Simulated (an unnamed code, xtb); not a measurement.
Homolysis of single bonds, series HS-X. Gas-phase values, no solvent. One relaxed conformer stands for each flexible species; it need not be the lowest. Strings in code marks are SMILES.

Quantity: homolytic bond dissociation enthalpy at 298 K (no spin–orbit term), in eV. Thermal and zero-point terms are GFN2-xTB rigid-rotor harmonic values (xtb).

A: C–S bond of `O=C(O)S` (S–C–O–H torsion -180°, O–C–S–H torsion 180°), giving `O=[C]O` (O–C–O–H torsion 0°) and `[SH]`
B: O–S bond of `OS` (H–O–S–H torsion 91°), giving `[OH]` and `[SH]`
C: C–O bond of `O=C(O)S` (S–C–O–H torsion -180°, O–C–S–H torsion 180°), giving `O=[C]S` (O–C–S–H torsion 180°) and `[OH]`

Put the candidates in order of homolytic bond dissociation enthalpy at 298 K (no spin–orbit term), lowest first, for frozen-core MP2/cc-pVTZ // B3LYP-D3(BJ)/def2-TZVP (unnamed code).

B (3.15 eV), A (3.52 eV), C (4.69 eV)
